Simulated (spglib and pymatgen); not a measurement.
**Ce(Sn₃Ru₂)₂ in I-42m**

Space group I-42m (No. 121); a = 6.8984 Å, b = 6.8984 Å, c = 9.8103 Å, α = 90.00°, β = 90.00°, γ = 90.00°

```tsv
atom	site	symmetry	x	y	z
Ce	2a	-42m	0.0000	0.0000	0.0000
Sn	4c	222.	0.0000	0.5000	0.0000
Sn	8i	..m	0.1749	0.1749	0.2956
Ru	8i	..m	0.1751	0.1751	0.5777
```

**Question.** List all atoms of the conventional cell.

**Answer.** 22 atoms, in fractional coordinates:

```csv
atom,x,y,z
Ce,0.0000,0.0000,0.0000
Ce,0.5000,0.5000,0.5000
Sn,0.0000,0.5000,0.0000
Sn,0.0000,0.5000,0.5000
Sn,0.5000,0.0000,0.0000
Sn,0.5000,0.0000,0.5000
Sn,0.1749,0.1749,0.2956
Sn,0.1749,0.8251,0.7044
Sn,0.3251,0.3251,0.7956
Sn,0.3251,0.6749,0.2044
Sn,0.6749,0.3251,0.2044
Sn,0.6749,0.6749,0.7956
Sn,0.8251,0.1749,0.7044
Sn,0.8251,0.8251,0.2956
Ru,0.1751,0.1751,0.5777
Ru,0.1751,0.8249,0.4223
Ru,0.3249,0.3249,0.0777
Ru,0.3249,0.6751,0.9223
Ru,0.6751,0.3249,0.9223
Ru,0.6751,0.6751,0.0777
Ru,0.8249,0.1751,0.4223
Ru,0.8249,0.8249,0.5777
```

The structure is the DFT-relaxed one (GGA, GGA+U or r2SCAN) of Materials Project entry mp-20752. Worked out with spglib and pymatgen to 0.01 Å.
